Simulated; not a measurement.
# What Pb2C (model cell, started as cuprite) distorts into

Wanted: the energy along a soft mode of Pb2C (model cell, started as cuprite) and the structure at the end.

Main program and level: unnamed code; DFT PBEsol, scalar-relativistic, plane waves, PAW.

The structure was built from a prototype and need not be the compound's stable phase.

## Step 1: The structure

The structure is cubic, space group Pn-3m (No. 224). Conventional cell: a = 5.312 Å, b = 5.312 Å, c = 5.312 Å, α = 90.00°, β = 90.00°, γ = 90.00°. C has 4 Pb at 2.30 Å nearest. Nearest to Pb lie 2 C at 2.30 Å. Farther neighbours are not listed.

Structure file:

```cif
data_structure
_symmetry_space_group_name_H-M 'P 1'
_symmetry_Int_Tables_number 1
_cell_length_a 5.3121
_cell_length_b 5.3121
_cell_length_c 5.3121
_cell_angle_alpha 90.000
_cell_angle_beta 90.000
_cell_angle_gamma 90.000
_cell_volume 149.90
loop_
_atom_site_label
_atom_site_type_symbol
_atom_site_fract_x
_atom_site_fract_y
_atom_site_fract_z
_atom_site_occupancy
C1 C 0.00000 0.00000 0.00000 1
C2 C 0.50000 0.50000 0.50000 1
Pb3 Pb 0.25000 0.25000 0.25000 1
Pb4 Pb 0.75000 0.75000 0.25000 1
Pb5 Pb 0.75000 0.25000 0.75000 1
Pb6 Pb 0.25000 0.75000 0.75000 1
```

## Step 2: Response at finite wavevector

The cell comes from relaxations at this level that are not shown. Stability and thermal properties need the whole zone. Linear response on a 2×2×2 q mesh gives force constants as far as a supercell of that size would.

File input.yaml:

```yaml
crystal:
  lattice:
    - [5.3121165119, 0.0, 0.0]
    - [0.0, 5.3121165119, 0.0]
    - [0.0, 0.0, 5.3121165119]
  atoms:
    - { symbol: C, position: [0.0, 0.0, 0.0] }
    - { symbol: C, position: [0.5, 0.5, 0.5] }
    - { symbol: Pb, position: [0.25, 0.25, 0.25] }
    - { symbol: Pb, position: [0.75, 0.75, 0.25] }
    - { symbol: Pb, position: [0.75, 0.25, 0.75] }
    - { symbol: Pb, position: [0.25, 0.75, 0.75] }
kpoints:
  mp_grid: { grid: [6, 6, 6] }
hamiltonian:
  xc: pbesol
scf:
  occupations: { method: methfessel_paxton, width: 0.15 }
output:
  eigenvalues: true
phonons:
  method: dfpt
  qmesh: [2, 2, 2]
  temperatures: { t_max: 1000, t_step: 50 }
  qpath:
    path:
      - [[0.0, 0.0, 0.0], [0.0, 0.5, 0.0], [0.5, 0.5, 0.0], [0.0, 0.0, 0.0], [0.5, 0.5, 0.5], [0.0, 0.5, 0.0]]
      - [[0.5, 0.5, 0.5], [0.5, 0.5, 0.0]]
    npoints: 10
```

Started as:

```
> dft run input.yaml --threads 8 --pin off --max-ram 14336MiB --backend cpu --events-out ev --progress --plain --runs-dir out
```

Numbers of over 12 decimals in the logs are rounded to 6 here.

The program printed:

```text
Warning: phonons: the dynamical matrix that this run interpolates holds no multipole term above the dipole-dipole one, and a site of this crystal is no centre of inversion, so its interpolated transverse optical and acoustic branches and sound speeds can stay off near Gamma, and the density of states and the thermodynamics with them. What a run solves at a wave vector of phonons.qpoints, Gamma apart, where the deck admits one, is free of this, and under fd what a larger phonons.supercell samples
Engine: dft, aarch64-unknown-linux-gnu
Pseudopotentials: kind: paw
Pseudopotential: C, paw, valence charge 4, recommended cutoff 420 eV (normal), C.paw
Pseudopotential: Pb, paw, valence charge 14, recommended cutoff 420 eV (normal), Pb.paw
Functional definition: PBEsol
  exchange = pbesol_x
  correlation = pbesol_c
Crystal: 6 atoms, lattice volume = 149.900 Å³
Basis set: ecut = 420 eV, 2945 PW (Γ), exchange–correlation on 72×72×72 points (8 copies of the dense FFT grid, shifted against one another)
Bands: 39, of which v1, the nominal top of the filled ones, is band 32 counted from 1 (31 counted from 0)
Symmetry: 48 space group operations
k-points: 20 of 216
Non-local potential: C, projectors of the file, l = 0: 2, l = 1: 2, l = 2: 1
Non-local potential: Pb, projectors of the file, l = 0: 2, l = 1: 2, l = 2: 2, l = 3: 2
PAW form: soft (Blöchl's): semilocal exchange-correlation on the pseudo side does not see the compensation charge
PAW frozen core: C, regenerated for the run's functional, and the local potential with it (the file was generated under x = pbe(κ = 0.804, μ = 0.219515), c = pbe(β = 0.066725))
PAW frozen core: Pb, regenerated for the run's functional, and the local potential with it (the file was generated under x = pbe(κ = 0.804, μ = 0.219515), c = pbe(β = 0.066725))
PAW one-centre angular grid: C, 110 points (default); XC on 64 Gauss nodes
PAW one-centre angular grid: Pb, 590 points (default); XC on 64 Gauss nodes
Initial density: superposition of atomic densities (neutral atoms: chi_scale 0, normalization atom), corrected by the library's trained network
Initial wavefunctions: pseudopotential atomic-orbital guess
Functional: x = pbesol(κ = 0.804, μ = 0.123457), c = pbesol(β = 0.046)
SCF iter   1: F=—  HF=-47504.247954 eV  |F-HF|=—  |Δ(HF+E_count)|=         —  Δρ=1.11e-2  dr2=3.35e-1  ethr=1.77e-3  ⟨swp⟩=9.7  Hψ=3668  notcnv=0
preconditioner: auto → Resta (q_TF=auto, 2.367 Å⁻¹)  ε∞=3.7  [insulator: Δε(μ)=0.137 eV  Ē_g=14.640 eV  σ=0.150 eV  W_gap=0.59  n_scr=32 (ndim 8)  ℏωp=24.3 eV  f_vac=0.000  D(μ)=3.03/eV (n_scr^D=18)  ε∞_Penn≈3.7]
SCF iter   2: F=—  HF=-47504.187937 eV  |F-HF|=—  |Δ(HF+E_count)|=   6.00e-2  S|Δr|=    0.00e0  Δρ=3.50e-3  dr2=3.39e-2  ethr=5.24e-4  ⟨swp⟩=1.6  Hψ=979  notcnv=0
preconditioner: auto → Kerker (q_TF=auto, 2.367 Å⁻¹)  [metal: Δε(μ)=0.020 eV  Ē_g=14.636 eV  σ=0.150 eV  W_gap=0.11  n_scr=32 (ndim 8)  ℏωp=24.3 eV  f_vac=0.000  D(μ)=4.08/eV (n_scr^D=26)]
SCF iter   3: F=—  HF=-47504.182442 eV  |F-HF|=—  |Δ(HF+E_count)|=   5.50e-3  S|Δr|=    0.00e0  Δρ=6.97e-4  dr2=3.67e-4  ethr=5.30e-5  ⟨swp⟩=2.0  Hψ=919  notcnv=0
SCF iter   4: F=—  HF=-47504.182615 eV  |F-HF|=—  |Δ(HF+E_count)|=   1.73e-4  S|Δr|=    0.00e0  Δρ=2.08e-4  dr2=1.30e-4  ethr=5.73e-7  ⟨swp⟩=2.6  Hψ=1112  notcnv=0
SCF iter   5: F=—  HF=-47504.182598 eV  |F-HF|=—  |Δ(HF+E_count)|=   1.70e-5  S|Δr|=    0.00e0  Δρ=3.15e-5  dr2=1.65e-6  ethr=2.04e-7  ⟨swp⟩=2.0  Hψ=938  notcnv=0
SCF iter   6: F=—  HF=-47504.182598 eV  |F-HF|=—  |Δ(HF+E_count)|=   7.14e-7  S|Δr|=    0.00e0  Δρ=8.13e-6  dr2=1.79e-7  ethr=2.58e-9  ⟨swp⟩=2.5  Hψ=1309  notcnv=0
SCF iter   7: F=—  HF=-47504.182598 eV  |F-HF|=—  |Δ(HF+E_count)|=   1.96e-8  S|Δr|=    0.00e0  Δρ=1.82e-6  dr2=5.80e-9  ethr=2.79e-10  ⟨swp⟩=2.0  Hψ=947  notcnv=0
SCF iter   8: F=—  HF=-47504.182598 eV  |F-HF|=—  |Δ(HF+E_count)|=   1.31e-9  S|Δr|=    0.00e0  Δρ=6.50e-7  dr2=9.28e-10  ethr=9.07e-12  ⟨swp⟩=3.4  Hψ=1638  notcnv=0
SCF iter   9: F=—  HF=-47504.182598 eV  |F-HF|=—  |Δ(HF+E_count)|=  1.46e-10  S|Δr|=    0.00e0  Δρ=1.11e-7  dr2=1.83e-11  ethr=1.45e-12  ⟨swp⟩=2.0  Hψ=932  notcnv=0
SCF iter  10: F=-47504.182598 eV  HF=-47504.182598 eV  |F-HF|=0.00e0  |Δ(HF+E_count)|=  7.28e-12  S|Δr|=    0.00e0  Δρ=3.84e-8  dr2=2.29e-12  ethr=1.00e-12  ⟨swp⟩=12.8  Hψ=4506  notcnv=0
SCF 1 converged in 10 iterations: F = -47504.182598 eV  dr2 = 2.29e-12
  greatest PAW one-centre occupation: 0.979 electrons in one spin orbital (limit 2), on the Pb atom at site 5 (counted from 0), in its partial waves of l = 2
Initial density: read from a saved state, or passed on in memory by an earlier SCF of this step, an earlier step, the calling program or the single point that the run made first
iter 1 solved again at ethr=2.26e-7 eV; its pass at ethr=3.10e-3 eV (dr2=1.45e-4 eV) is discarded
SCF iter   1: F=—  HF=-47504.182598 eV  |F-HF|=—  |Δ(HF+E_count)|=         —  Δρ=2.95e-7  dr2=1.55e-10  ethr=2.26e-7  ⟨swp⟩=4.2  Hψ=6143  notcnv=0
eigensolver tolerance schedule: the retry pair's looser diagonalisation over-reported the residual by 933522.66 of it (diagonalisation noise at an unbounded share of the residual, at the tolerance the schedule requests for it); recorded, not acted on — ethr = c·dr2/N_el stays at c = 1.0e-1
preconditioner: auto → Kerker (q_TF=auto, 2.367 Å⁻¹)  [metal: Δε(μ)=0.038 eV  Ē_g=14.638 eV  σ=0.150 eV  W_gap=0.21  n_scr=32 (ndim 8)  ℏωp=24.3 eV  f_vac=0.000  D(μ)=4.43/eV (n_scr^D=26)]
SCF iter   2: F=—  HF=-47504.182598 eV  |F-HF|=—  |Δ(HF+E_count)|=   8.07e-8  S|Δr|=    0.00e0  Δρ=1.51e-7  dr2=2.96e-11  ethr=1.00e-12  ⟨swp⟩=5.0  Hψ=2597  notcnv=0
SCF iter   3: F=—  HF=-47504.182598 eV  |F-HF|=—  |Δ(HF+E_count)|=  1.46e-11  S|Δr|=    0.00e0  Δρ=1.00e-7  dr2=1.32e-11  ethr=1.00e-12  ⟨swp⟩=7.5  Hψ=2448  notcnv=0
SCF iter   4: F=-47504.182598 eV  HF=-47504.182598 eV  |F-HF|=1.46e-11  |Δ(HF+E_count)|=  7.28e-12  S|Δr|=    0.00e0  Δρ=2.63e-8  dr2=1.09e-12  ethr=1.00e-12  ⟨swp⟩=2.5  Hψ=1519  notcnv=0
SCF 2 converged in 4 iterations: F = -47504.182598 eV  dr2 = 1.09e-12
phonons: the bands overlap, so this run is a metal and interpolates without the dipole-dipole term. If the crystal is really an insulator or semiconductor, its LO-TO splitting is missing
NSCF: frozen V_eff on 20 k-points
NSCF: frozen V_eff on 68 k-points
DFPT response loops at q = (0, 0, 0) (fractional): preconditioner auto → Kerker (q_TF=auto, 2.367 Å⁻¹) (partly filled bands, converged f_vac=0.000); β = 1.00, the filter's whole step (`scf.mixing.beta` (0.50) is not read by the response loops under this deck's `scf.mixing.preconditioner`; to damp them name `kerker` or `kerker_dos`, under which they read `scf.mixing.beta`, and type it under 1.00, their step now; both keys bind the ground state too); Broyden in place of MSR1
NSCF: frozen V_eff on 224 k-points
DFPT response loops at q = (0, 0, -0.5) (fractional): mixed as the last ones told, above
NSCF: frozen V_eff on 224 k-points
DFPT response loops at q = (0, -0.5, -0.5) (fractional): mixed as the last ones told, above
NSCF: frozen V_eff on 136 k-points
DFPT response loops at q = (-0.5, -0.5, -0.5) (fractional): mixed as the last ones told, above
SCF converged after 10 iterations
Stability not checked: this state was not tested for a lower state beside it, because cold or Methfessel-Paxton smearing, or corrected tetrahedra, fill the levels in a way that the test cannot read (fill_not_monotonic; see scf.lower_state_search)
Free energy (F): -47504.182598 eV
Harris-Foulkes:  -47504.182598 eV  (|F-HF|=0.00e0)
Internal energy: -47504.173435 eV  (E = F + TS)
E sigma→0 (E₀):  -47504.180308 eV
Entropy (-TS):   -0.009163 eV (-1.527 meV/atom)
Fermi energy:    9.055357 eV
--- Per-component energies (eV) ---
  E_band       = -222.457916
  E_kinetic    = 1321.132690
  E_local      = -4666.187050  (includes V_loc(G=0)·N_el)
  E_nonlocal   = 1465.544050
  E_hartree    = 1831.174273
  E_xc         = -964.257084
  E_vxc        = -640.720960  (∫ρ·V_xc dr)
  E_paw        = -41218.684579  (= ΣΔE_a)
  E_vpaw       = -1364.575349  (= ΣTr[D̂ρ^β])
  E_aug_tail   = 0.000177  (compensation charges beyond the density's cutoff)
  E_ewald      = -5273.186580
  E_core_change = 0.290667  (= ΣΔE_core)
  E_smearing   = -0.009163  (= −TS)
  E_closure    = 0.000000  (closes the sum)
  Σ components = -47504.182598   (vs F -47504.182598, Δ=0.00e0)
--- Band table (eV; the first three rows and the last of 20) ---
  k-point 0: bands = [... 28 lower, 5.6044, 6.4786, 6.4786, 10.4548, 10.4548, 10.4548, 10.8743, 10.8743, ... 3 higher]
  k-point 1: bands = [... 28 lower, 6.4486, 6.6575, 6.9642, 9.8998, 9.8998, 10.2469, 10.2534, 11.2753, ... 3 higher]
  k-point 2: bands = [... 28 lower, 7.1825, 7.6105, 8.2036, 9.0980, 9.5106, 9.5106, 9.6376, 11.0742, ... 3 higher]
  k-point 19: bands = [... 28 lower, 6.7560, 8.7619, 8.7619, 8.7619, 10.2924, 10.2924, 10.2924, 12.5108, ... 3 higher]
--- Phonons (Γ-DFPT): 2 representative perturbations + reference (Σ response iterations 7) ---
  ASR residual: 3.105e-5 → 0.000e0 eV/Å²; symmetrization residual: 1.555e-6 eV/Å²
  ASR residual per site (eV/Å²): 2.45e-5 2.45e-5 3.10e-5 3.10e-5 3.10e-5 3.10e-5
  Γ frequencies (cm⁻¹): -101.02 -101.02 -101.02 -76.38 -76.38 -76.38 -44.56 -44.56 -44.56 -41.34 -41.34 0.00 0.00 0.00 137.79 353.23 353.23 353.23
--- Phonons (arbitrary-q DFPT): 4 irreducible q on the 2×2×2 mesh ---
  q = [0.0000, 0.0000, 0.0000] (star 1, of the zone-centre solve; hermiticity 6.70e-7, symmetrization 8.71e-13): -101.02 -101.02 -101.02 -76.38 -76.38 -76.38 -44.56 -44.56 -44.56 -41.34 -41.34 0.00 0.00 0.00 137.79 353.23 353.23 353.23
  q = [0.0000, 0.0000, -0.5000] (star 3, 4 solved perturbations in 284 linear systems a pass and spin channel, the states on 112 of 216 k-point pairs; hermiticity 7.82e-7, symmetrization 9.69e-9): -84.21 -84.21 -52.34 -52.34 -50.85 -50.85 -49.27 -49.27 29.50 29.50 61.73 61.73 95.02 95.02 308.64 308.64 407.80 407.80
  q = [0.0000, -0.5000, -0.5000] (star 3, 4 solved perturbations in 284 linear systems a pass and spin channel, the states on 112 of 216 k-point pairs; hermiticity 5.10e-7, symmetrization 4.40e-9): -278.53 -278.53 -59.00 -59.00 -45.33 -45.33 -40.52 -40.52 28.03 28.03 42.88 42.88 86.94 86.94 275.92 275.92 383.61 383.61
  q = [-0.5000, -0.5000, -0.5000] (star 1, 2 solved perturbations in 108 linear systems a pass and spin channel, the states on 68 of 216 k-point pairs; hermiticity 4.53e-7, symmetrization 6.02e-9): -92.95 -92.95 -92.95 -40.72 -40.72 -40.72 -37.37 -37.37 30.57 30.57 30.57 139.85 253.06 253.06 253.06 341.96 341.96 341.96
  sum rule: each row above includes the acoustic sum rule's correction from the zone centre's row sums; it moved no ω² by more than (0.74 cm⁻¹)²
  mesh force constants: q→R imaginary residual 3.41e-17; ASR residual 3.105e-5 → 0.000e0 eV/Å²; symmetrization residual 6.217e-15 eV/Å²
  interpolated dispersion: 62 rows × 18 modes
  density of states and harmonic sums: on the 12×12×12 q-mesh, interpolated from the force constants of a 2×2×2 supercell (no non-analytic term)
  largest difference from the sums on the solved wave vectors: F 1.77e-1 eV, S 2.32e-4 and C_V 6.76e-5 eV/K
  zero-point energy: 0.104013 eV/cell   skipped modes (ω ≤ 0): 693, of them read as no rigid motion or as one in doubt: 690 (8.098e0 modes/cell left out, lowest -278.53 cm⁻¹)   left out of the sums: 4.50e-1 of the cell's modes: C_V's classical limit lies that fraction below 3 k_B per atom; for a crystal, a wire or a layer, F and S can be off by more, and a phonons.interpolated_qmesh denser along its periods is the remedy for the sampling
```

The job ended after 89 s (8 threads of Arm Neoverse V2, shared host; peak memory 2 GiB).

Numbers from this step:

```
volume per atom                                         : 24.98 Å³
gap on the k-mesh                                       : 0 eV
sum-rule residual before enforcement                    : 3.10e-5 eV/Å²
lowest frequency on the path                            : -278.5 cm⁻¹
point group                                             : m-3m
highest frequency on the path or at a solved wavevector : 418.3 cm⁻¹
highest optical mode at the zone centre (no LO-TO term) : 353.2 cm⁻¹
lowest optical zone-centre mode                         : -101.0 cm⁻¹
lowest mode on the q mesh (acoustic modes at Γ apart)   : -278.5 cm⁻¹
```

Frequencies (cm⁻¹) solved at each irreducible wavevector; negative means imaginary. Frequencies by wavevector, by row:

| q in reciprocal lattice units | star | mode 1 | mode 2 | mode 3 | mode 4 | mode 16 | mode 17 | mode 18 |
| --- | --- | --- | --- | --- | --- | --- | --- | --- |
| 0 0 0 | 1 | -101 | -101 | -101 | -76.4 | 353.2 | 353.2 | 353.2 |
| 0 0 -0.5 | 3 | -84.2 | -84.2 | -52.3 | -52.3 | 308.6 | 407.8 | 407.8 |
| 0 -0.5 -0.5 | 3 | -278.5 | -278.5 | -59 | -59 | 275.9 | 383.6 | 383.6 |
| -0.5 -0.5 -0.5 | 1 | -93 | -93 | -93 | -40.7 | 342 | 342 | 342 |

Interpolated from a 2×2×2 q mesh. The phonon branches at the labelled points (cm⁻¹):

| point | branch 1 | branch 2 | branch 3 | branch 4 | branch 15 | branch 16 | branch 17 | branch 18 |
| --- | --- | --- | --- | --- | --- | --- | --- | --- |
| Γ | -101 | -101 | -101 | -76 | 138 | 353 | 353 | 353 |
| halfway | -101 | -101 | -58 | -54 | 186 | 350 | 382 | 382 |
| X | -84 | -84 | -52 | -52 | 309 | 309 | 408 | 408 |
| halfway | -197 | -197 | -56 | -56 | 276 | 276 | 403 | 403 |
| M | -278 | -278 | -59 | -59 | 276 | 276 | 384 | 384 |
| halfway | -157 | -153 | -58 | -54 | 206 | 326 | 393 | 398 |
| Γ | -101 | -101 | -101 | -76 | 138 | 353 | 353 | 353 |
| halfway | -153 | -119 | -119 | -51 | 158 | 377 | 378 | 378 |
| R | -93 | -93 | -93 | -41 | 253 | 342 | 342 | 342 |
| halfway | -197 | -136 | -84 | -59 | 177 | 351 | 358 | 407 |
| X | -84 | -84 | -52 | -52 | 309 | 309 | 408 | 408 |
| jump to R | -93 | -93 | -93 | -41 | 253 | 342 | 342 | 342 |
| halfway | -178 | -178 | -79 | -50 | 253 | 320 | 378 | 378 |
| M | -278 | -278 | -59 | -59 | 276 | 276 | 384 | 384 |

Symmetry leaves 4 wavevectors to solve. The lowest mode among them, the acoustic zeros apart, lies at q = (0, -0.5, -0.5) and is imaginary, 278.5i cm⁻¹, so the energy falls along it.

## Step 3: The mode frozen in, largest atomic shift 0 Å

The mode followed lies at q = (0, -0.5, -0.5) with frequency 278.5i cm⁻¹ and is 2-fold degenerate, the softest among the wavevectors solved. At small amplitude the distorted cell has space group no. 93 by a symmetry search on the positions. The undistorted cell that holds it gives the zero of energy on the same k mesh.

System of this step: Pb2C (model cell, started as cuprite). The structure is cubic, space group Pn-3m (No. 224). Conventional cell: a = 5.312 Å, b = 5.312 Å, c = 5.312 Å, α = 90.00°, β = 90.00°, γ = 90.00°. C has 4 Pb at 2.30 Å nearest. Nearest to Pb lie 2 C at 2.30 Å. Farther neighbours are not listed.

File input.yaml:

```yaml
crystal:
  lattice:
    - [-5.3121165119, 0.0, 0.0]
    - [0.0, -5.3121165119, -5.3121165119]
    - [0.0, -5.3121165119, 5.3121165119]
  atoms:
    - { symbol: C, position: [0.0, 1.0, 0.0] }
    - { symbol: C, position: [0.0, 0.5, 0.5] }
    - { symbol: C, position: [0.5, 0.0, 0.5] }
    - { symbol: C, position: [0.5, 0.5, 0.0] }
    - { symbol: Pb, position: [0.75, 0.25, 0.5] }
    - { symbol: Pb, position: [0.75, 0.75, 0.0] }
    - { symbol: Pb, position: [0.25, 1.0, 0.25] }
    - { symbol: Pb, position: [0.25, 0.5, 0.75] }
    - { symbol: Pb, position: [0.25, 1.0, 0.75] }
    - { symbol: Pb, position: [0.25, 0.5, 0.25] }
    - { symbol: Pb, position: [0.75, 0.75, 0.5] }
    - { symbol: Pb, position: [0.75, 0.25, 0.0] }
kpoints:
  mp_grid: { grid: [6, 4, 4] }
hamiltonian:
  xc: pbesol
scf:
  occupations: { method: methfessel_paxton, width: 0.15 }
output:
  forces: true
  stress: true
  eigenvalues: true
```

The program printed:

```text
[...]
Crystal: 12 atoms, lattice volume = 299.801 Å³
Basis set: ecut = 420 eV, 5913 PW (Γ), exchange–correlation on 72×108×108 points (8 copies of the dense FFT grid, shifted against one another)
Bands: 77, of which v1, the nominal top of the filled ones, is band 64 counted from 1 (63 counted from 0)
Symmetry: 32 space group operations
[...]
k-points: 24 of 96
[...]
k-point 0: bands = [... 60 lower, 6.8882, 7.7543, 7.7543, 10.4666, 10.4666, 10.4672, 10.7534, 10.7534, ... 9 higher]
  k-point 1: bands = [... 60 lower, 7.5305, 7.8090, 8.3387, 9.5042, 9.6627, 9.8810, 9.9886, 10.1128, ... 9 higher]
  k-point 2: bands = [... 60 lower, 7.6830, 7.6830, 9.1095, 9.1095, 9.1344, 9.1344, 9.6636, 9.6636, ... 9 higher]
  k-point 23: bands = [... 60 lower, 7.7577, 7.7577, 7.7577, 7.7577, 10.7549, 10.7549, 10.7549, 10.7549, ... 9 higher]
[key lines of the parts left out:]
SCF converged after 7 iterations
Free energy (F): -95008.366258 eV
Fermi energy:    9.107526 eV
P = ⅓ Tr σ = 0.1049 GPa (1.049 kbar)
```

Run time: 4.5 s. Hardware: 8 threads; peak memory 1.4 GiB; 30 s of CPU time.

Numbers from this step:

```
pressure                         : 0.1049 GPa
energy from the undistorted cell : 0 meV/atom
```

The run ends at a pressure of 0.10 GPa.

## Step 4: The mode frozen in, largest atomic shift 0.22 Å

The atoms are moved along the unstable eigenvector, the largest shift by 0.22 Å, with the cell fixed.

File input.yaml:

```yaml
crystal:
  lattice:
    - [-5.3121165119, 0.0, 0.0]
    - [0.0, -5.3121165119, -5.3121165119]
    - [0.0, -5.3121165119, 5.3121165119]
  atoms:
    - { symbol: C, position: [0.0, 0.9792926229, -0.0207073771] }
    - { symbol: C, position: [0.0, 0.5207073771, 0.5207073771] }
    - { symbol: C, position: [0.5, -0.0207073771, 0.5207073771] }
    - { symbol: C, position: [0.5, 0.5207073771, -0.0207073771] }
    - { symbol: Pb, position: [0.75, 0.25, 0.4990069232] }
    - { symbol: Pb, position: [0.75, 0.75, 0.0009930768] }
    - { symbol: Pb, position: [0.25, 1.0009930768, 0.25] }
    - { symbol: Pb, position: [0.25, 0.4990069232, 0.75] }
    - { symbol: Pb, position: [0.25, 1.0009930768, 0.75] }
    - { symbol: Pb, position: [0.25, 0.4990069232, 0.25] }
    - { symbol: Pb, position: [0.75, 0.75, 0.4990069232] }
    - { symbol: Pb, position: [0.75, 0.25, 0.0009930768] }
kpoints:
  mp_grid: { grid: [6, 4, 4] }
hamiltonian:
  xc: pbesol
scf:
  occupations: { method: methfessel_paxton, width: 0.15 }
output:
  forces: true
  stress: true
  eigenvalues: true
```

The program printed:

```text
[...]
Crystal: 12 atoms, lattice volume = 299.801 Å³
Basis set: ecut = 420 eV, 5913 PW (Γ), exchange–correlation on 72×108×108 points (8 copies of the dense FFT grid, shifted against one another)
Bands: 77, of which v1, the nominal top of the filled ones, is band 64 counted from 1 (63 counted from 0)
Symmetry: 8 space group operations
[...]
k-points: 24 of 96
[...]
k-point 0: bands = [... 60 lower, 7.0339, 7.5986, 7.7735, 10.2412, 10.3671, 10.3671, 10.8268, 10.8268, ... 9 higher]
  k-point 1: bands = [... 60 lower, 7.6890, 7.7127, 8.2673, 9.3867, 9.5159, 9.8191, 10.3057, 10.3613, ... 9 higher]
  k-point 2: bands = [... 60 lower, 7.7135, 7.7451, 8.7048, 8.7805, 9.4157, 9.5231, 9.6230, 9.7519, ... 9 higher]
  k-point 23: bands = [... 60 lower, 7.3567, 7.8557, 7.8557, 7.8980, 10.8311, 10.8377, 10.8377, 10.9077, ... 9 higher]
[key lines of the parts left out:]
SCF converged after 7 iterations
Free energy (F): -95008.542190 eV
Fermi energy:    9.077957 eV
P = ⅓ Tr σ = 0.4615 GPa (4.615 kbar)
```

Run time: 6.1 s. Hardware: 8 threads; peak memory 1.3 GiB; 45 s of CPU time.

This step gave:

```
pressure                         : 0.4615 GPa
energy from the undistorted cell : -14.76 meV/atom
```

The energy, extrapolated to zero smearing, is -14.76 meV/atom against the undistorted cell.

The run ends at a pressure of 0.46 GPa, with forces up to 0.37 eV/Å.

(Continued in part 2 of 2.)

[Logs are printed without paths, hosts, clocks, repeated set-up lines and the standing remarks that a program may print on its own settings, such as how far it seeks lower states.]

[Hosts, paths, dates, database ids (printed as entryN), source tags and the programs' standing remarks are cut or masked in the printed files.]
